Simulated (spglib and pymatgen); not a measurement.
**SrCd$_{2}$Pd structure problem**

```yaml
crystal:
  lattice:
    - [2.21172, -5.36623, 0.00000]
    - [2.21172, 5.36623, 0.00000]
    - [0.00000, 0.00000, 8.16482]
  atoms:
    - { symbol: Sr, position: [0.93768, 0.06232, 0.25000] }
    - { symbol: Sr, position: [0.06232, 0.93768, 0.75000] }
    - { symbol: Cd, position: [0.64959, 0.35041, 0.44451] }
    - { symbol: Cd, position: [0.35041, 0.64959, 0.55549] }
    - { symbol: Cd, position: [0.35041, 0.64959, 0.94451] }
    - { symbol: Cd, position: [0.64959, 0.35041, 0.05549] }
    - { symbol: Pd, position: [0.22211, 0.77789, 0.25000] }
    - { symbol: Pd, position: [0.77789, 0.22211, 0.75000] }
```

Question: Convert this structure to an XYZ file.

Answer: 
```xyz
8
Lattice="2.2117 -5.3662 0.0000 2.2117 5.3662 0.0000 0.0000 0.0000 8.1648" Properties=species:S:1:pos:R:3 pbc="T T T"
Sr     2.2117    -4.6974     2.0412
Sr     2.2117     4.6974     6.1236
Cd     2.2117    -1.6055     3.6293
Cd     2.2117     1.6055     4.5355
Cd     2.2117     1.6055     7.7118
Cd     2.2117    -1.6055     0.4531
Pd     2.2117     2.9824     2.0412
Pd     2.2117    -2.9824     6.1236
```

The structure is the DFT-relaxed one (GGA, GGA+U or r2SCAN) of Materials Project entry mp-1078825. Analysis: spglib and pymatgen, 0.01 Å.
